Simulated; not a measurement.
**Ag(111) / 1 layer Ir(111) / Ag(111): resistance against film thickness**

Wanted: interface resistance and thickness dependence for Ag(111) / 1 layer Ir(111) / Ag(111).

Method: plane-wave DFT, PBE, PAW files; ballistic transport by layer matching (Landauer), zero bias.

## Step 1: The starting structure

The cell holds 9 atoms: 8 Ag and 1 Ir. Cell: a = 2.889 Å, b = 2.889 Å, c = 20.830 Å, α = 90.0°, β = 90.0°, γ = 120.0°. It derives from Ag and Ir. Regions: lead, 8 atoms (8 Ag); films, 1 atom (1 Ir). The structure is stacked along c, and the current runs across the ab planes.

## Step 2: With 1 layer

The film is laid into the lead at the lead's in-plane lattice, and the cell closes on the lead's own image. The mesh across the current, 28×28, is finer than the density's, because channels open and close sharply across the zone. Energies from -1 to 1 eV in steps of 0.036 eV cover the slope of the Fermi function at 300 K, so the program can form a conductance.

input.yaml reads:

```yaml
crystal:
  lattice:
    - [2.8893797293, 0.0, 0.0]
    - [-1.4446898646, 2.5022762467, 0.0]
    - [0.0, 0.0, 20.8303466097]
  atoms:
    - { symbol: Ag, position: [0.0, 0.0, 0.0566281664] }
    - { symbol: Ag, position: [0.3333333333, 0.6666666667, 0.1698844993] }
    - { symbol: Ag, position: [0.6666666667, 0.3333333333, 0.2831408322] }
    - { symbol: Ag, position: [0.0, 0.0, 0.3963971651] }
    - { symbol: Ir, position: [0.3333333333, 0.6666666667, 0.5] }
    - { symbol: Ag, position: [0.6666666667, 0.3333333333, 0.6036028349] }
    - { symbol: Ag, position: [0.0, 0.0, 0.7168591678] }
    - { symbol: Ag, position: [0.3333333333, 0.6666666667, 0.8301155007] }
    - { symbol: Ag, position: [0.6666666667, 0.3333333333, 0.9433718336] }
kpoints:
  mp_grid: { grid: [15, 15, 2] }
hamiltonian:
  xc: pbe
scf:
  occupations: { method: fermi_dirac, width: 0.1 }
output:
  transmission: { leads: [[0, 1]], kmesh: [28, 28], e_range: [-1.0, 1.0], de: 0.036 }
  write_potential: true
  write_density: true
  volumetric_format: npy
  elf: true
```

Launch:

```bash
$ dft run input.yaml --threads 4 --pin off --max-ram 8192MiB --backend cpu --events-out ev --progress --plain --runs-dir out
```

Numbers of over 12 decimals in the logs are rounded to 6 here.

What it wrote:

```text
Engine: dft, x86_64-unknown-linux-gnu
Pseudopotentials: kind: paw
Pseudopotential: Ag, paw, valence charge 19, recommended cutoff 420 eV (normal), Ag.paw
Pseudopotential: Ir, paw, valence charge 17, recommended cutoff 420 eV (normal), Ir.paw
Functional definition: PBE
  parameter kappa = 0.804
  parameter beta = 0.066725
  exchange = pbe_x(kappa = kappa, mu = beta*pi^2/3)
  correlation = pbe_c(beta = beta)
Crystal: 9 atoms, lattice volume = 150.604 Å³
Basis set: ecut = 420 eV, 2925 PW (Γ)
Bands: 102, of which v1, the nominal top of the filled ones, is band 85 counted from 1 (84 counted from 0)
Symmetry: 12 space group operations
Space group: P-3m1 (ITA 164), of the structure as read, at distance tolerance 5.3e-5 Å
k-points: 54 of 450
Non-local potential: Ag, projectors of the file, l = 0: 3, l = 1: 2, l = 2: 2, l = 3: 1
Non-local potential: Ir, projectors of the file, l = 0: 3, l = 1: 2, l = 2: 2, l = 3: 1
PAW form: soft (Blöchl's): semilocal exchange-correlation on the pseudo side does not see the compensation charge
PAW one-centre angular grid: Ag, 590 points (default); XC on 64 Gauss nodes
PAW one-centre angular grid: Ir, 590 points (default); XC on 64 Gauss nodes
Initial density: superposition of atomic densities (neutral atoms: chi_scale 0, normalization atom), corrected by the library's trained network
Initial wavefunctions: pseudopotential atomic-orbital guess
Functional: x = pbe(κ = 0.804, μ = 0.219515), c = pbe(β = 0.066725)
SCF iter   1: F=—  HF=-72658.737160 eV  |F-HF|=—  |Δ(HF+E_count)|=         —  Δρ=4.26e-3  dr2=6.71e-1  ethr=1.77e-3  ⟨swp⟩=5.2  Hψ=16971  notcnv=0  defer=240
preconditioner: auto → Kerker (q_TF=auto, 2.781 Å⁻¹)  [metal: Δε(μ)=0.012 eV  Ē_g=10.800 eV  σ=0.100 eV  W_gap=0.03  n_scr=60 (ndim 8)  ℏωp=29.8 eV  f_vac=0.000  D(μ)=4.63/eV (n_scr^D=14)]
SCF iter   2: F=—  HF=-72658.736538 eV  |F-HF|=—  |Δ(HF+E_count)|=   6.22e-4  Δρ=2.38e-3  dr2=3.08e-1  ethr=3.97e-4  ⟨swp⟩=1.0  Hψ=6380  notcnv=0  defer=258
SCF iter   3: F=—  HF=-72658.732653 eV  |F-HF|=—  |Δ(HF+E_count)|=   3.89e-3  Δρ=5.72e-4  dr2=2.20e-2  ethr=1.82e-4  ⟨swp⟩=1.0  Hψ=5076  notcnv=0  defer=258
SCF iter   4: F=—  HF=-72658.731976 eV  |F-HF|=—  |Δ(HF+E_count)|=   6.77e-4  Δρ=2.76e-4  dr2=2.14e-3  ethr=1.30e-5  ⟨swp⟩=1.0  Hψ=5076  notcnv=0  defer=258
SCF iter   5: F=—  HF=-72658.731855 eV  |F-HF|=—  |Δ(HF+E_count)|=   1.21e-4  Δρ=1.15e-4  dr2=1.78e-4  ethr=1.27e-6  ⟨swp⟩=1.0  Hψ=5076  notcnv=0  defer=258
SCF iter   6: F=—  HF=-72658.731842 eV  |F-HF|=—  |Δ(HF+E_count)|=   1.31e-5  Δρ=3.49e-5  dr2=1.72e-5  ethr=1.05e-7  ⟨swp⟩=1.2  Hψ=5094  notcnv=0  defer=258
SCF iter   7: F=—  HF=-72658.731810 eV  |F-HF|=—  |Δ(HF+E_count)|=   3.19e-5  Δρ=1.21e-5  dr2=1.12e-6  ethr=1.02e-8  ⟨swp⟩=1.4  Hψ=5253  notcnv=0  defer=260
SCF iter   8: F=—  HF=-72658.731810 eV  |F-HF|=—  |Δ(HF+E_count)|=   4.39e-8  Δρ=4.73e-6  dr2=1.32e-7  ethr=6.65e-10  ⟨swp⟩=1.7  Hψ=5228  notcnv=0  defer=260
SCF iter   9: F=-72658.731810 eV  HF=-72658.731810 eV  |F-HF|=3.77e-8  |Δ(HF+E_count)|=   1.27e-8  Δρ=2.01e-6  dr2=4.01e-8  ethr=5.92e-11  ⟨swp⟩=7.8  Hψ=17797  notcnv=0
SCF 1 converged in 9 iterations: F = -72658.731810 eV  dr2 = 4.01e-8
  greatest PAW one-centre occupation: 1.000 electrons in one spin orbital (limit 2), on the Ag atom at site 5 (counted from 0), in its partial waves of l = 0
transmission: 224 of 2240 steps passed
transmission: 448 of 2240 steps passed
[...]
transmission: 2240 of 2240 steps passed
SCF converged after 9 iterations
Free energy (F): -72658.731810 eV
Harris-Foulkes:  -72658.731810 eV  (|F-HF|=3.77e-8)
Internal energy: -72658.591549 eV  (E = F + TS)
E sigma→0 (E₀):  -72658.661679 eV
Entropy (-TS):   -0.140261 eV (-15.585 meV/atom)
Fermi energy:    18.075777 eV
--- Per-component energies (eV) ---
  E_band       = -1963.418893
  E_kinetic    = 4842.765500
  E_local      = -18660.268930  (includes V_loc(G=0)·N_el)
  E_nonlocal   = 711.778870
  E_hartree    = 8422.061479
  E_xc         = -1748.196760
  E_vxc        = -2181.131662  (∫ρ·V_xc dr)
  E_paw        = -40437.674522  (= ΣΔE_a)
  E_vpaw       = -3520.682352  (= ΣTr[D̂ρ^β])
  E_aug_tail   = 0.002653  (compensation charges beyond the density's cutoff)
  E_ewald      = -25789.059838
  E_smearing   = -0.140261  (= −TS)
  E_closure    = -0.000000  (closes the sum)
  Σ components = -72658.731810   (vs F -72658.731810, Δ=0.00e0)
--- Band table (eV; the first three rows and the last of 54) ---
  k-point 0: bands = [... 81 lower, 15.0026, 15.0026, 15.4509, 16.2154, 16.2154, 17.1571, 17.4412, 18.1311, ... 13 higher]
  k-point 1: bands = [... 81 lower, 14.9778, 14.9778, 16.0644, 16.2154, 16.2154, 16.2520, 17.9145, 18.1311, ... 13 higher]
  k-point 2: bands = [... 81 lower, 14.9969, 15.2893, 15.7829, 16.1232, 16.3031, 17.2251, 17.5368, 18.1179, ... 13 higher]
  k-point 53: bands = [... 81 lower, 21.2337, 21.2364, 21.2364, 21.4453, 21.4476, 21.4476, 21.7695, 22.2275, ... 13 higher]
--- Transmission ---
  basis      : 61 plane waves across, 28 finite elements along
  points     : 80, standing for a mesh of 28 x 28
  filling    : by the input's occupations and mesh, since the crystals that have channels conduct as metals do. If one of these is a semiconductor, that mesh has misplaced its level
  energies   : 56 from -1.000000 to 0.980000 eV about the Fermi level, 0.036000 eV apart; the leads are filled to 0.000000 eV, and channels, transmission and decay are at 0.008000 eV
  crystal 0  : Ag1, at the sites [0, 1], period 2.3592 Å, over 18.87 Å; its Hamiltonian steps by up to 8.6 meV
    offset         : up to 0.0000 Å between an atom of the period and one for which it stands
    filled         : 41.2 meV over the level at which it is neutral
    channels       : 7.844388e-1 a spin
    conductance    : 8.4438e14 S/m² at 300 K; may be off by some 0.0 % by where its bands' edges are placed, 3.5 % from the k-mesh, 0.1 % from the distance to neutral
    slowest decay  : 0.0454 /Å at (0.0714, 0.0000)
  junction   : crystal 0 to crystal 0, 0.70 to 19.17 Å
    transmission   : 6.149016e-1 a spin
    conductance    : 6.4196e14 S/m² at 300 K (6.6726e14 on every other point, 6.4437e14 on every other energy)
    error estimate : 0.4 % from the energy spacing and 0.0 % from band edges of the leads and from resonances (wavevectors taken as independent; lower de), 4.1 % from the k-mesh, 2.2 % from the steps of its leads' Hamiltonians or their offsets (lay more layers), 3.9 % from the distance to neutral
    resistance     : 3.7344e-4 Ω µm² beyond half of each lead's own
```

The job ended after 73 s (4 threads of AMD EPYC 7R13 (Zen 3), shared host; peak memory 0.97 GiB).

This step gave:

| Quantity | Value |
| --- | --- |
| free energy | -72658.7318 eV |
| energy at zero smearing | -72658.6617 eV |
| Fermi energy | 18.08 eV |
| cell area | 7.230 Å² |
| step of the lead's potential | 8.6 meV |
| ballistic conductance of the lead | 8.44e14 S/m² |
| estimated errors of the lead's conductance | 0, 3.5, 0.1 % (band edges, k-mesh, distance from neutral) |
| lead conductance per cell | 0.7879 G₀ |
| conductance of the junction | 6.42e14 S/m² |
| junction conductance per cell | 0.5990 G₀ |
| estimated errors of the junction's conductance | 0.4, 0, 4.1, 2.2, 3.9 % (energy step, band edges, k-mesh, leads' steps, distance from neutral) |
| area resistance that the stack adds (contact term taken off, spin by spin) | 0.3734 fΩ m² |

Per spin. Transmission, zone mean against energy, zero at the Fermi level:

energy (eV), transmission, zone mean and a bar from the least value:
```
   -1.000      0.462 ##
   -0.964      0.473 ####
   -0.892      0.463 ###
   -0.820      0.458 ##
   -0.712      0.454 #
   -0.640      0.449 
   -0.532      0.451 
   -0.424      0.480 ######
   -0.352      0.488 #######
   -0.244      0.506 ##########
   -0.136      0.532 ###############
   -0.064      0.543 #################
    0.008      0.615 ##############################
    0.044      0.615 ##############################
    0.116      0.601 ###########################
    0.224      0.591 ##########################
    0.332      0.564 #####################
    0.404      0.582 ########################
    0.512      0.580 ########################
    0.620      0.582 ########################
    0.692      0.574 #######################
    0.800      0.585 #########################
    0.872      0.599 ###########################
    0.980      0.602 ############################
```

Per spin. The open channels, zone mean, lead by energy, zero at the Fermi level:

| energy (eV) | open channels, zone mean, lead |
| --- | --- |
| -1.000 | 0.690 |
| -0.964 | 0.690 |
| -0.892 | 0.690 |
| -0.856 | 0.690 |
| -0.784 | 0.698 |
| -0.748 | 0.698 |
| -0.676 | 0.698 |
| -0.640 | 0.698 |
| -0.568 | 0.767 |
| -0.532 | 0.782 |
| -0.460 | 0.800 |
| -0.424 | 0.800 |
| -0.352 | 0.792 |
| -0.316 | 0.792 |
| -0.244 | 0.792 |
| -0.208 | 0.792 |
| -0.136 | 0.792 |
| -0.100 | 0.792 |
| -0.028 | 0.784 |
| 0.008 | 0.784 |
| 0.080 | 0.815 |
| 0.116 | 0.830 |
| 0.188 | 0.861 |
| 0.224 | 0.846 |
| 0.296 | 0.846 |
| 0.332 | 0.846 |
| 0.404 | 0.838 |
| 0.440 | 0.838 |
| 0.512 | 0.838 |
| 0.548 | 0.838 |
| 0.620 | 0.838 |
| 0.656 | 0.838 |
| 0.728 | 0.823 |
| 0.764 | 0.823 |
| 0.836 | 0.830 |
| 0.872 | 0.861 |
| 0.944 | 0.869 |
| 0.980 | 0.869 |

Transmission over k1 and k2. At 0.0080 eV from the Fermi level.

Ten even steps from '0' (0.000) to '9' (1.000), each cell a mean:
```
8982788888873799300000000002
3665999999999586300000000000
2569999999999997642000000000
4799999999999999987400000000
4799999899999989999851000000
4799999889999878999986200000
4799999986899868999998730000
3799999998442437999999973000
2599999999310013799999997111
7659999989300000179899999276
9978999876410000024678999789
8782999988850000004888999947
3221899999995200013999999994
2000489999999733134899999997
4000047999999857897689999997
4000003789999878999878999997
4000000268999988999998999997
4000000015899999999999999997
3000000000368899999999999986
2000000000003587999999999654
7200000000004996588888888289
9730233333204999424555554159
```
Columns: k1 (b1) from -0.5 to 0.464; rows upwards: k2 (b2) from -0.5 to 0.464.

Open channels over k1 and k2. At 0.0080 eV from the Fermi level.

Ten even steps from '0' (0.00) to '9' (1.00), each cell a mean:
```
9999999999999999900000000007
9999999999999999940000000000
9999999999999999996000000000
9999999999999999999800000000
9999999999999999999992000000
9999999999999999999999500000
9999999999999999999999970000
9999999999999999999999999100
9999999999996669999999999933
9999999999990004999999999999
9999999999990000299999999999
9999999999999200099999999999
9559999999999944499999999999
9003999999999999999999999999
9000199999999999999999999999
9000007999999999999999999999
9000000599999999999999999999
9000000029999999999999999999
9000000000899999999999999999
9000000000069999999999999999
9500000000009999999999999999
9977777777779999999999999999
```
Columns: k1 (b1) from -0.5 to 0.464; rows upwards: k2 (b2) from -0.5 to 0.464.

Electrostatic potential energy in the ca plane at fractional y = 0.667, with atoms of Ag and Ir within 0.2 Å of it. With pseudopotentials it is smooth inside the atoms' cores, unlike the true potential.

Ten even steps from '0' (-32 eV) to '9' (21 eV), each cell a mean:
```
67999999999866799876689999999866789976689999
67999999999866799876689999999866789976689999
78999767899877899987899865689987899987789987
99997433689999999999998510158999999999999863
99985211479999999999998300027999999999999841
99985211479999999999998200027999999999999841
99997423589999999999998500058999999999999863
78998766899987899987899864689987899987889986
```
Columns run along c (16.0 Å, from fractional 0.06 to 0.83 of the cell; values clipped at the 3rd and 97th percentile), rows up along a (2.9 Å). Atoms in or near the plane, at fractional coordinates: Ag at (0.17, 0.33), Ir at (0.50, 0.33), Ag at (0.83, 0.33).

Valence density in the ca plane at fractional y = 0.667, with atoms of Ag and Ir within 0.2 Å of it. It is the smooth field of the valence electrons, not physical close to the nuclei.

Values in e/Å³, 5 rows by 16 columns, each cell a mean:
```
 1  0  0  0  1  1  1  1  0  0  0  1  0  1  0  0
 1  0  1  0  1  0  0  1  0  1  0  1  0  1  0  0
 0  1  9  1  0  0  0  0  2  6  1  0  0  0  0  4
 0  2 13  1  0  0  0  0  3  7  1  0  0  0  0  6
 0  0  2  0  0  0  0  0  1  2  0  0  0  0  0  1
```
Columns run along c (16.0 Å, from fractional 0.06 to 0.83 of the cell), rows up along a (2.9 Å). Atoms in or near the plane, at fractional coordinates: Ag at (0.17, 0.33), Ir at (0.50, 0.33), Ag at (0.83, 0.33).

ELF in the ca plane at fractional y = 0.667, with atoms of Ag and Ir within 0.2 Å of it. It is the smooth field of the valence electrons, not physical close to the nuclei.

Ten even steps from '0' (0.16) to '9' (0.80), each cell a mean:
```
31000000000123100023200122210023200013210000
31000000000123100023200122210023200013210000
10000122000011000011101123211011100001100002
00001465300000000000011367641100000000000025
00003798510000000000012575752100000000000148
00003798510000000000012574752100000000000148
00002566300000000000011477742100000000000036
10000132100011000001001233321001000001100002
```
Columns run along c (16.0 Å, from fractional 0.06 to 0.83 of the cell), rows up along a (2.9 Å). Atoms in or near the plane, at fractional coordinates: Ag at (0.17, 0.33), Ir at (0.50, 0.33), Ag at (0.83, 0.33).

The lead's potential steps by 8.6 meV from period to period, small in itself. The program estimates the junction's conductance to 4.1 % from the k-mesh, 3.9 % from the leads' distance from neutral and 2.2 % from their steps.

By hand: 1/G − 1/G_lead = 1/0.6420 − 1/0.8444 = 0.373 fΩ m² with G in 10¹⁵ S/m².

## Step 3: With 3 layers, k-mesh 15×15×1, film layers 3

The stack now holds 3 film layers; the k-mesh follows the cell, and the energies span -0.27 to 0.27 eV.

System of this step: Ag(111) / 3 layers Ir(111) / Ag(111). The cell holds 12 atoms: 9 Ag and 3 Ir. Cell: a = 2.889 Å, b = 2.889 Å, c = 27.104 Å, α = 90.0°, β = 90.0°, γ = 120.0°. It derives from Ag and Ir. Regions: lead, 9 atoms (9 Ag); films, 3 atoms (3 Ir). The structure is stacked along c, and the current runs across the ab planes.

input.yaml reads:

```yaml
crystal:
  lattice:
    - [2.8893797293, 0.0, 0.0]
    - [-1.4446898646, 2.5022762467, 0.0]
    - [0.0, 0.0, 27.1035097796]
  atoms:
    - { symbol: Ag, position: [0.0, 0.0, 0.0435214607] }
    - { symbol: Ag, position: [0.3333333333, 0.6666666667, 0.130564382] }
    - { symbol: Ag, position: [0.6666666667, 0.3333333333, 0.2176073034] }
    - { symbol: Ag, position: [0.0, 0.0, 0.3046502247] }
    - { symbol: Ir, position: [0.3333333333, 0.6666666667, 0.38427397] }
    - { symbol: Ir, position: [0.6666666667, 0.3333333333, 0.4564785393] }
    - { symbol: Ir, position: [0.0, 0.0, 0.5286831086] }
    - { symbol: Ag, position: [0.3333333333, 0.6666666667, 0.6083068539] }
    - { symbol: Ag, position: [0.6666666667, 0.3333333333, 0.6953497753] }
    - { symbol: Ag, position: [0.0, 0.0, 0.7823926966] }
    - { symbol: Ag, position: [0.3333333333, 0.6666666667, 0.869435618] }
    - { symbol: Ag, position: [0.6666666667, 0.3333333333, 0.9564785393] }
kpoints:
  mp_grid: { grid: [15, 15, 1] }
hamiltonian:
  xc: pbe
scf:
  occupations: { method: fermi_dirac, width: 0.1 }
output:
  transmission:
    leads: [[0, 1]]
    kmesh: [28, 28]
    e_range: [-0.27, 0.27]
    de: 0.036
  write_potential: true
  write_density: true
  volumetric_format: npy
```

What it wrote:

```text
[...]
Crystal: 12 atoms, lattice volume = 195.959 Å³
Basis set: ecut = 420 eV, 3823 PW (Γ)
Bands: 134, of which v1, the nominal top of the filled ones, is band 111 counted from 1 (110 counted from 0)
Symmetry: 12 space group operations
[...]
k-points: 27 of 225
[...]
--- Transmission ---
  basis      : 61 plane waves across, 38 finite elements along
  points     : 80, standing for a mesh of 28 x 28
[...]
filled         : 34.3 meV over the level at which it is neutral
    channels       : 7.844388e-1 a spin
[...]
slowest decay  : 0.0470 /Å at (0.0714, 0.0000)
  junction   : crystal 0 to crystal 0, -0.70 to 24.05 Å
    transmission   : 5.737446e-1 a spin
[...]
resistance     : 4.1573e-4 Ω µm² beyond half of each lead's own
[key lines of the parts left out:]
SCF converged after 11 iterations
Free energy (F): -104119.184975 eV
Fermi energy:    19.163305 eV
```

Wall time 44 s (4 threads); peak memory 1.1 GiB; 2.6 min of CPU time.

Numbers from this step:

| Property | Result |
| --- | --- |
| free energy | -104119.1850 eV |
| energy at zero smearing | -104119.0773 eV |
| Fermi energy | 19.16 eV |
| step of the lead's potential | 6.4 meV |
| estimated errors of the lead's conductance | 0, 3.6, 0 % (band edges, k-mesh, distance from neutral) |
| lead conductance per cell | 0.7873 G₀ |
| conductance of the junction | 6.25e14 S/m² |
| junction conductance per cell | 0.5828 G₀ |
| estimated errors of the junction's conductance | 0, 0, 6.9, 2.4, 1.6 % (energy step, band edges, k-mesh, leads' steps, distance from neutral) |
| area resistance that the stack adds (contact term taken off, spin by spin) | 0.4157 fΩ m² |

Per spin. Transmission, zone mean against energy, zero at the Fermi level:

| energy (eV) | transmission, zone mean |
| --- | --- |
| -0.270 | 0.551 |
| -0.234 | 0.568 |
| -0.198 | 0.581 |
| -0.162 | 0.587 |
| -0.126 | 0.588 |
| -0.090 | 0.585 |
| -0.054 | 0.609 |
| -0.018 | 0.595 |
| 0.018 | 0.574 |
| 0.054 | 0.554 |
| 0.090 | 0.560 |
| 0.126 | 0.577 |
| 0.162 | 0.583 |
| 0.198 | 0.594 |
| 0.234 | 0.576 |
| 0.270 | 0.563 |

The conductance of the junction is 6.2e14 S/m², 2.7 % under the 6.4e14 S/m² of the last finished run, within the error estimates, leads' steps apart, of 4.1 and 6.9 %.

(Continued in part 2 of 2.)

[Logs are printed without paths, hosts, clocks, repeated set-up lines and the standing remarks that a program may print on its own settings, such as how far it seeks lower states.]

[Hosts, paths, dates, database ids (printed as entryN), source tags and the programs' standing remarks are cut or masked in the printed files.]
